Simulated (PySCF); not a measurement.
Gas-phase reaction: 2 (CH3)3Si + 3 C4H10 (isobutane) → 2 (CH3)3SiH + 4 C3H7 (i-propyl)

Computed with PySCF and rigid-rotor harmonic-oscillator thermochemistry at 1 bar. † marks an energy on the PBE0/def2-TZVP geometry and frequencies; other levels use their own. 6-31G* has spherical d functions here. Open shells (unrestricted): (CH3)3Si (multiplicity 2), C3H7 (i-propyl) (multiplicity 2); the rest are closed-shell singlets. (CH3)3Si: computed as isolated molecules; such fragments, hydroxides, amides, oligomers or adducts are transient or little studied in the gas.

HF/6-31G* gives ΔH°(298 K) = 224 kJ.

**Question.** What do PBE/def2-SVP, r2SCAN/def2-TZVP†, PBE/def2-TZVP† give?

**Answer.** PBE/def2-SVP: 379 kJ; r2SCAN/def2-TZVP†: 331 kJ; PBE/def2-TZVP†: 366 kJ. For scale, ΔH°(298 K) is 224 kJ at this level, 380 kJ at ωB97M-V/def2-TZVP†, and runs from 212 to 534 kJ over the 18 levels computed († marks an energy on the PBE0/def2-TZVP geometry).
